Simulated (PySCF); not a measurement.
PySCF input for C2HF4, SMILES F[C](F)C(F)F, multiplicity 2, TDA-CAM-B3LYP/def2-SVPD. Geometry optimised at B3LYP-D3(BJ)/def2-SVP. The isomer is the one that the SMILES or the coordinates give; other isomers of the formula were not compared. Other conformers were not sampled.

```python
import numpy as np
from pyscf import gto, scf, dft, tdscf

mol = gto.M(
    atom='''
    F     1.19334401   -1.35746405   -0.36862953
    C     0.71685934   -0.12101416   -0.35331377
    F     1.38019523    0.65361495    0.48433284
    C    -0.78407106   -0.03447936   -0.27808229
    F    -1.21645093   -0.33557583    0.97801530
    F    -1.17404231    1.22558888   -0.56293718
    H    -1.24414352   -0.74251438   -0.98865631
    ''',
    basis='def2-SVPD',
    charge=0,
    spin=1,
    max_memory=1600,
    verbose=4,
)
mf = dft.UKS(mol, xc='cam-b3lyp').density_fit(auxbasis='def2-universal-jkfit')
mf.grids.level = 3
mf.conv_tol = 1e-9
mf.max_cycle = 100
mf.kernel()
fine, coarse = mf.grids, dft.Grids(mol).set(level=1).build(with_non0tab=True)
for _ in range(3):  # follow internal instabilities
    mf.grids = coarse
    mo, _, stable, _ = mf.stability(return_status=True, nroots=4)
    mf.grids = fine
    if stable:
        break
    mf.kernel(mf.make_rdm1(mo, mf.mo_occ))
mf.grids = dft.Grids(mol).set(level=1).build(with_non0tab=True)  # coarser grid for the response kernel
td = tdscf.TDA(mf)
td.nstates = 10
td.conv_tol = 1e-4
td.kernel(x0=td.get_init_guess(mf, 15))
td.analyze()
```

Program output:

```
PySCF version 2.14.0

[INPUT] verbose = 4
[INPUT] num. atoms = 7
[INPUT] num. electrons = 49
[INPUT] charge = 0
[INPUT] spin (= nelec alpha-beta = 2S) = 1
[INPUT] symmetry False subgroup None
[INPUT] Mole.unit = angstrom
[INPUT] Symbol           X                Y                Z      unit          X                Y                Z       unit  Magmom
[INPUT]  1 F      1.193344010000  -1.357464050000  -0.368629530000 AA    2.255093351290  -2.565235278443  -0.696608853127 Bohr   0.0
[INPUT]  2 C      0.716859340000  -0.121014160000  -0.353313770000 AA    1.354667822436  -0.228683619594  -0.667666261338 Bohr   0.0
[INPUT]  3 F      1.380195230000   0.653614950000   0.484332840000 AA    2.608190983131   1.235153246421   0.915256420733 Bohr   0.0
[INPUT]  4 C     -0.784071060000  -0.034479360000  -0.278082290000 AA   -1.481679565597  -0.065156547350  -0.525499368192 Bohr   0.0
[INPUT]  5 F     -1.216450930000  -0.335575830000   0.978015300000 AA   -2.298759101672  -0.634146412724   1.848181062634 Bohr   0.0
[INPUT]  6 F     -1.174042310000   1.225588880000  -0.562937180000 AA   -2.218618424552   2.316027324512  -1.063797095535 Bohr   0.0
[INPUT]  7 H     -1.244143520000  -0.742514380000  -0.988656310000 AA   -2.351090512452  -1.403148821751  -1.868289657223 Bohr   0.0

nuclear repulsion = 254.956013247616
number of shells = 56
number of NR pGTOs = 202
number of NR cGTOs = 140
basis = def2-SVPD
ecp = {}


******** <class 'pyscf.df.df_jk.DFUKS'> ********
method = DFUKS
initial guess = minao
damping factor = 0
level_shift factor = 0
DIIS = <class 'pyscf.scf.diis.CDIIS'>
diis_start_cycle = 1
diis_space = 8
diis_damp = 0
SCF conv_tol = 1e-09
SCF conv_tol_grad = None
SCF max_cycles = 100
direct_scf = False
number electrons alpha = 25  beta = 24
XC library pyscf.dft.libxc version 7.1.2
    S. Lehtola, C. Steigemann, M. J. T. Oliveira, and M. A. L. Marques,  SoftwareX 7, 1–5 (2018)
XC functionals = cam-b3lyp
    T. Yanai, D. P. Tew, and N. C. Handy,  Chem. Phys. Lett. 393, 51 (2004)
radial grids:
    Treutler-Ahlrichs [JCP 102, 346 (1995); DOI:10.1063/1.469408] (M4) radial grids

becke partition: Becke, JCP 88, 2547 (1988); DOI:10.1063/1.454033
pruning grids: <function nwchem_prune>
grids dens level: 3
symmetrized grids: False
atomic radii adjust function: <function treutler_atomic_radii_adjust>
small_rho_cutoff = 0
Set gradient conv threshold to 3.16228e-05
tot grids = 95096
******** <class 'pyscf.df.df.DF'> ********
auxbasis = def2-universal-jkfit
Create RSH-DF object <pyscf.df.df.DF object> for omega=0.33
******** <class 'pyscf.df.df.DF'> ********
auxbasis = auxmol.basis = def2-universal-jkfit
init E= -476.431879249233
  alpha nocc = 25  HOMO = -0.138784074954515  LUMO = 0.0350942380396404
  beta  nocc = 24  HOMO = -0.374701528342706  LUMO = -0.138784074954515

WARN: HOMO -0.138784074954515 >= LUMO -0.138784074954515

cycle= 1 E= -475.486939656408  delta_E= 0.945  |g|= 0.665  |ddm|= 2.36
  alpha nocc = 25  HOMO = -0.390332809548998  LUMO = 0.0120420442136577
  beta  nocc = 24  HOMO = -0.448750658151994  LUMO = -0.156506557227176
  HOMO = -0.390332809549  LUMO = -0.156506557227  gap/eV = 6.36274
cycle= 2 E= -475.395134943945  delta_E= 0.0918  |g|= 0.898  |ddm|= 1.31
  alpha nocc = 25  HOMO = -0.342651752315122  LUMO = 0.0388210833809657
  beta  nocc = 24  HOMO = -0.465622792527563  LUMO = -0.0791439927816082
  HOMO = -0.342651752315  LUMO = -0.0791439927816  gap/eV = 7.17041
cycle= 3 E= -475.654693365107  delta_E= -0.26  |g|= 0.0556  |ddm|= 0.605
  alpha nocc = 25  HOMO = -0.33100634430287  LUMO = 0.0435870086253862
  beta  nocc = 24  HOMO = -0.451764891562255  LUMO = -0.0591265531538632
  HOMO = -0.331006344303  LUMO = -0.0591265531539  gap/eV = 7.39823
cycle= 4 E= -475.655919459851  delta_E= -0.00123  |g|= 0.0187  |ddm|= 0.0862
  alpha nocc = 25  HOMO = -0.337157934180206  LUMO = 0.0431281770257899
  beta  nocc = 24  HOMO = -0.454849895427044  LUMO = -0.0597168936691439
  HOMO = -0.33715793418  LUMO = -0.0597168936691  gap/eV = 7.54956
cycle= 5 E= -475.656144840021  delta_E= -0.000225  |g|= 0.00896  |ddm|= 0.0565
  alpha nocc = 25  HOMO = -0.337814422588368  LUMO = 0.0431762902024477
  beta  nocc = 24  HOMO = -0.455161398024326  LUMO = -0.0592641229391191
  HOMO = -0.337814422588  LUMO = -0.0592641229391  gap/eV = 7.57974
cycle= 6 E= -475.656185194829  delta_E= -4.04e-05  |g|= 0.00335  |ddm|= 0.0171
  alpha nocc = 25  HOMO = -0.337773572520539  LUMO = 0.0432374266685338
  beta  nocc = 24  HOMO = -0.454753623349955  LUMO = -0.0585650318573698
  HOMO = -0.337773572521  LUMO = -0.0585650318574  gap/eV = 7.59765
cycle= 7 E= -475.656195865287  delta_E= -1.07e-05  |g|= 0.000983  |ddm|= 0.0106
  alpha nocc = 25  HOMO = -0.337957742137564  LUMO = 0.0432055261077453
  beta  nocc = 24  HOMO = -0.45485354962732  LUMO = -0.0585689681618247
  HOMO = -0.337957742138  LUMO = -0.0585689681618  gap/eV = 7.60256
cycle= 8 E= -475.656197120976  delta_E= -1.26e-06  |g|= 0.000452  |ddm|= 0.00375
  alpha nocc = 25  HOMO = -0.338013760826301  LUMO = 0.0432088524274139
  beta  nocc = 24  HOMO = -0.454864816699032  LUMO = -0.0586010661930185
  HOMO = -0.338013760826  LUMO = -0.058601066193  gap/eV = 7.60321
cycle= 9 E= -475.656197234699  delta_E= -1.14e-07  |g|= 0.00018  |ddm|= 0.000732
  alpha nocc = 25  HOMO = -0.338001923013607  LUMO = 0.04321311767539
  beta  nocc = 24  HOMO = -0.454836913101982  LUMO = -0.058586667383107
  HOMO = -0.338001923014  LUMO = -0.0585866673831  gap/eV = 7.60328
cycle= 10 E= -475.656197254926  delta_E= -2.02e-08  |g|= 5.13e-05  |ddm|= 0.00031
  alpha nocc = 25  HOMO = -0.337988381355849  LUMO = 0.0432124025425598
  beta  nocc = 24  HOMO = -0.454842242736254  LUMO = -0.0585770408683288
  HOMO = -0.337988381356  LUMO = -0.0585770408683  gap/eV = 7.60317
cycle= 11 E= -475.656197256495  delta_E= -1.57e-09  |g|= 2.63e-05  |ddm|= 0.000108
  alpha nocc = 25  HOMO = -0.337994181664079  LUMO = 0.0432118503225558
  beta  nocc = 24  HOMO = -0.454841885882762  LUMO = -0.0585834478749678
  HOMO = -0.337994181664  LUMO = -0.058583447875  gap/eV = 7.60315
cycle= 12 E= -475.656197256877  delta_E= -3.81e-10  |g|= 1.09e-05  |ddm|= 3.92e-05
  alpha nocc = 25  HOMO = -0.337992918355519  LUMO = 0.0432122254253553
  beta  nocc = 24  HOMO = -0.454841672344767  LUMO = -0.0585825984135919
  HOMO = -0.337992918356  LUMO = -0.0585825984136  gap/eV = 7.60314
Extra cycle  E= -475.656197256894  delta_E= -1.74e-11  |g|= 1.25e-05  |ddm|= 2.11e-05
converged SCF energy = -475.656197256894  <S^2> = 0.75254739  2S+1 = 2.0025458
tot grids = 34032
uhf_internal: lowest eigs of H = [0.45245644 0.4992544  0.52218061 0.57617938]
<class 'pyscf.df.df_jk.DFUKS'> wavefunction is stable in the internal stability analysis
tot grids = 34032


******** <class 'pyscf.tdscf.uks.TDA'> for <class 'pyscf.df.df_jk.DFUKS'> ********
nstates = 10
deg_eia_thresh = 1.000e-03
wfnsym = None
conv_tol = 0.0001
eigh lindep = 1e-12
eigh level_shift = 0
eigh max_cycle = 100


Excitation energies (eV)
[6.31281681 6.82850825 7.18817846 7.91093256 8.03202969 8.26007722
 8.4824562  8.50514437 8.60174782 9.10074901]

** Excitation energies and oscillator strengths **
Excited State   1:      6.31282 eV    196.40 nm  f=0.0026
      25a ->   26a      0.11245
      18b ->   25b     -0.10050
      22b ->   25b     -0.16166
      24b ->   25b      0.95347
Excited State   2:      6.82851 eV    181.57 nm  f=0.0202
      25a ->   26a      0.90298
      25a ->   27a      0.25208
      25a ->   28a      0.13501
      25a ->   30a     -0.14323
      25a ->   31a     -0.11443
      25a ->   36a     -0.12414
      24b ->   25b     -0.13839
Excited State   3:      7.18818 eV    172.48 nm  f=0.0107
      25a ->   26a     -0.13939
      25a ->   27a      0.80797
      25a ->   28a     -0.32394
      25a ->   30a      0.26628
      25a ->   31a     -0.11972
      25a ->   32a     -0.10264
      25a ->   33a     -0.12605
      25a ->   35a      0.25191
      25a ->   36a     -0.10364
Excited State   4:      7.91093 eV    156.73 nm  f=0.0004
      19b ->   25b     -0.14191
      20b ->   25b     -0.66121
      21b ->   25b     -0.58937
      22b ->   25b     -0.34766
      23b ->   25b     -0.20370
Excited State   5:      8.03203 eV    154.36 nm  f=0.0175
      25a ->   26a     -0.26820
      25a ->   27a      0.31047
      25a ->   28a      0.75291
      25a ->   29a     -0.32689
      25a ->   30a     -0.17465
      25a ->   32a      0.19586
      25a ->   36a     -0.12707
      19b ->   25b     -0.10960
      22b ->   25b     -0.13369
Excited State   6:      8.26008 eV    150.10 nm  f=0.0052
      25a ->   28a     -0.16648
      25a ->   29a     -0.10791
      18b ->   25b     -0.24904
      20b ->   25b      0.29803
      21b ->   25b      0.26181
      22b ->   25b     -0.78453
      23b ->   25b     -0.21112
      24b ->   25b     -0.18646
Excited State   7:      8.48246 eV    146.17 nm  f=0.0112
      25a ->   28a     -0.16776
      25a ->   29a     -0.57541
      25a ->   36a     -0.11076
      19b ->   25b      0.34334
      21b ->   25b     -0.20309
      23b ->   25b      0.62977
Excited State   8:      8.50514 eV    145.78 nm  f=0.0254
      25a ->   28a      0.31049
      25a ->   29a      0.61927
      25a ->   33a     -0.11268
      17b ->   25b     -0.11117
      19b ->   25b      0.42982
      21b ->   25b     -0.15829
      22b ->   25b     -0.26333
      23b ->   25b      0.39199
Excited State   9:      8.60175 eV    144.14 nm  f=0.0191
      25a ->   29a     -0.13858
      19b ->   25b      0.68426
      20b ->   25b      0.16975
      21b ->   25b     -0.26340
      22b ->   25b      0.17286
      23b ->   25b     -0.57290
Excited State  10:      9.10075 eV    136.24 nm  f=0.0061
      19b ->   25b      0.36919
      20b ->   25b     -0.63136
      21b ->   25b      0.62866
      24b ->   26b     -0.10800

** Transition electric dipole moments (AU) **
state          X           Y           Z        Dip. S.      Osc.
  1         0.0539      0.0279     -0.1134      0.0165      0.0026
  2        -0.2683     -0.0720      0.2094      0.1210      0.0202
  3        -0.1824      0.1524      0.0672      0.0610      0.0107
  4         0.0145     -0.0047     -0.0401      0.0018      0.0004
  5        -0.2324     -0.0204     -0.1863      0.0891      0.0175
  6         0.0755      0.0985     -0.1025      0.0259      0.0052
  7        -0.0516     -0.1120     -0.1968      0.0539      0.0112
  8         0.1753     -0.3020      0.0109      0.1221      0.0254
  9        -0.1861     -0.2046     -0.1191      0.0907      0.0191
 10         0.1537     -0.0617     -0.0015      0.0274      0.0061

** Transition velocity dipole moments (imaginary part, AU) **
state          X           Y           Z        Dip. S.      Osc.
  1         0.0203     -0.0035      0.0157      0.0007      0.0019
  2        -0.0446      0.0035      0.0011      0.0020      0.0053
  3        -0.0260      0.0367     -0.0025      0.0020      0.0051
  4         0.0045      0.0061      0.0046      0.0001      0.0002
  5        -0.0382      0.0129     -0.0709      0.0067      0.0150
  6         0.0215     -0.0040     -0.0082      0.0005      0.0012
  7        -0.0045      0.0120     -0.0547      0.0032      0.0068
  8         0.0298     -0.0507      0.0396      0.0050      0.0107
  9        -0.0334     -0.0042     -0.0201      0.0015      0.0032
 10         0.0405      0.0009      0.0070      0.0017      0.0034

** Transition magnetic dipole moments (imaginary part, AU) **
state          X           Y           Z
  1         0.1041      0.2326      0.0348
  2         0.0592     -0.3705     -0.1094
  3        -0.4980     -0.1536     -0.2349
  4        -0.2240      0.1759     -0.1495
  5         0.1782     -0.4597      0.0479
  6        -0.0808      0.3316      0.1644
  7         0.0518     -0.0637      0.0241
  8         0.1921      0.1447      0.1921
  9         0.0948     -0.2407     -0.0524
 10         0.0186      0.0722      0.0503
```

The run converged.
